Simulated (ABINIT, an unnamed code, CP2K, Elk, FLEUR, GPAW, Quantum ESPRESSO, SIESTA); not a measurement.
# Code comparison for NaLiICl (P1, 4 atoms in the cell)

Self-consistent single point.

```xyz
4
Lattice="4.0916 0.0000 0.0000 0.0000 4.0916 0.0000 0.0000 0.0000 6.2153" Properties=species:S:1:pos:R:3 pbc="T T T"
Na     2.0186     1.9642     3.1772
Li     0.0072     0.0754    -0.0231
I      2.0327     1.9616    -0.0324
Cl     0.0332     0.0905     3.0935
```

All programs got the same cell, k-point mesh and kind of occupations (in the unnamed code's words: kpoints.mp_grid.grid = 4 4 3; scf.occupations.method = fermi_dirac; scf.occupations.width = 0.01 eV); potentials, basis and cutoffs are each program's usual ones.

| code | model | pressure (GPa) | largest force (eV/Å) | gap on the mesh (eV) | k-points | cutoff |
|---|---|---|---|---|---|---|
| Elk | LDA (PW92), all-electron FP-LAPW, Elk's shipped species files, APW+lo basis with extra local orbitals | – | – | 3.860 | 48 | rgkmax 8 |
| GPAW | LDA (Perdew-Wang 92), GPAW PAW datasets LDA (gpaw-data 1.0.1) | -1.91 | 0.246 | 3.867 | 26 | 800 eV |
| SIESTA | LDA PW92, numerical atomic orbitals DZP, PseudoDojo LDA standard norm-conserving potentials (rewritten from UPF to PSML) | -1.95 | 0.287 | 4.007 | 28 | grid 350 Ry |
| CP2K | LDA (Pade form), GPW, DZVP-MOLOPT-SR-GTH basis, GTH-PADE potentials (GTH_POTENTIALS) | -1.79 | – | 3.890 | 26 | grid 950 Ry |
| unnamed code | LDA (PW92), PAW files made with PBE | -2.04 | 0.239 | 3.864 | 26 | 420 eV |
| Quantum ESPRESSO | LDA (PZ), GBRV 1.5 ultrasoft (LDA) pseudopotentials | -1.98 | 0.242 | 3.857 | 26 | 40 Ry |
| ABINIT | LDA (PW92), PAW (JTH v2.0 LDA PAW) | -2.08 | 0.241 | 3.855 | 26 | 30 Ha |
| FLEUR | LDA (Vosko-Wilk-Nusair), all-electron FLAPW (FLEUR), scalar-relativistic valence | – | – | 3.933 | 26 | Kmax 4.5 1/bohr |

Size of the force on each atom (eV/Å): Sizes of forces hide their directions.

| code | Na1 | Li2 | I3 | Cl4 |
|---|---|---|---|---|
| GPAW | 0.226 | 0.133 | 0.246 | 0.176 |
| SIESTA | 0.250 | 0.171 | 0.287 | 0.193 |
| unnamed code | 0.222 | 0.124 | 0.239 | 0.168 |
| Quantum ESPRESSO | 0.227 | 0.126 | 0.242 | 0.174 |
| ABINIT | 0.232 | 0.126 | 0.241 | 0.177 |

A dash marks a value that a program does not give, or that is left out as unsure.

Gaps are read on the mesh.

The spread over the programs that give each value: pressure within 0.29 GPa; largest force within 0.048 eV/Å; gap on the mesh within 0.152 eV.

The starting cell comes from a database of computed structures (which also holds hypothetical and non-ambient phases and stackings), without a prior relaxation at this level. Its atoms were displaced at random from the sites of space group no. 123. On the unnamed code's run: Spin-orbit coupling is off.

**Question.** Why do the programs differ, and what cannot be compared?

**Answer.** Differences of this kind can come from the potentials, where these differ, and from what each basis and cutoff leave unconverged. The valence holds different numbers of electrons (GPAW 22, SIESTA 26, CP2K 26, the unnamed code 36, Quantum ESPRESSO 26, ABINIT 26, FLEUR 34). The zero of total energies and Fermi levels follows the potentials and each program's conventions, so they are not compared here. SIESTA and CP2K use small atom-centred bases, whose incompleteness enters pressures, forces and empty levels differently from a plane-wave cutoff. Elk and FLEUR treat all electrons, but the usual bases taken here (sphere radii, linearisation, local orbitals, empty states) were not tested for convergence, so the values are no reference for the others. The unnamed code's pressure is given at a fixed set of plane waves, as the other plane-wave codes print theirs. The same LDA comes in different parametrisations, which differ slightly. The programs reduce the same mesh by symmetry to different extents, which changes the work and not the result. In the gap, SIESTA (by 0.147) lies more than 0.12 eV from the median of the plane-wave programs.

Keys are those of the unnamed code.
